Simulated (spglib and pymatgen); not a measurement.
Simulated powder pattern, Cu Kα1, λ = 1.54056 Å (kinematic, ideal powder, no thermal factors, no anomalous dispersion; the 14 strongest lines at most, above 1 %, up to 2θ = 90°):

| 2θ (°) | I/Imax (%) |
|---|---|
| 16.53 | 43 |
| 19.11 | 10 |
| 27.15 | 100 |
| 31.96 | 23 |
| 38.78 | 38 |
| 42.42 | 8.9 |
| 47.98 | 42 |
| 51.10 | 11 |
| 56.00 | 24 |
| 58.82 | 10 |
| 63.33 | 19 |
| 70.20 | 7.8 |
| 76.79 | 22 |
| 89.54 | 12 |

Question: To which candidate does the pattern belong?
A. Cs2KTlF6, Fm-3m (No. 225), a = b = c = 9.5671 Å, α = β = γ = 90.00°
B. Rb2TlAgF6, Fm-3m (No. 225), a = b = c = 9.2208 Å, α = β = γ = 90.00°
C. Rb2TlInF6, Fm-3m (No. 225), a = b = c = 9.5250 Å, α = β = γ = 90.00°
D. KRb2TlF6, Fm-3m (No. 225), a = b = c = 9.2807 Å, α = β = γ = 90.00°

Answer: D, KRb2TlF6, Fm-3m (No. 225), a = b = c = 9.2807 Å, α = β = γ = 90.00°

Other candidates: Rb2TlAgF6, DFT-relaxed, Materials Project mp-1110598; Cs2KTlF6, DFT-relaxed, Materials Project mp-989526; Rb2TlInF6, DFT-relaxed, Materials Project mp-989532.

Coordinates from mp-1113872 of the Materials Project (computed, not measured). Worked out with spglib and pymatgen to 0.01 Å.
